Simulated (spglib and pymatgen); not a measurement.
```yaml
crystal:
  lattice:
    - [2.70302, 1.56059, 4.64348]
    - [-2.70302, 1.56059, 4.64348]
    - [0.00000, -3.12118, 4.64348]
  atoms:
    - { symbol: Nb, position: [0.00000, 0.00000, 0.00000] }
    - { symbol: Zn, position: [0.50000, 0.00000, 0.00000] }
    - { symbol: Zn, position: [0.00000, 0.50000, 0.00000] }
    - { symbol: Zn, position: [0.00000, 0.00000, 0.50000] }
    - { symbol: Ga, position: [0.00000, 0.50000, 0.50000] }
    - { symbol: Ga, position: [0.50000, 0.00000, 0.50000] }
    - { symbol: Ga, position: [0.50000, 0.50000, 0.00000] }
```

Question: Compute the reciprocal basis b1, b2, b3 (a_i·b_j = 2π δ_ij).

Answer: rows in 1/Å:
```
 1.1623   0.6710   0.4510
-1.1623   0.6710   0.4510
 0.0000  -1.3421   0.4510
```

Zone volume 2.111 Å⁻³.

Question: How many irreducible k-points remain of a Γ-centred 10×10×10 mesh, with time reversal?

Answer: 116 of 1000.

Structure: Materials Project mp-1220689, relaxed with DFT. Analysis: spglib and pymatgen, 0.01 Å.
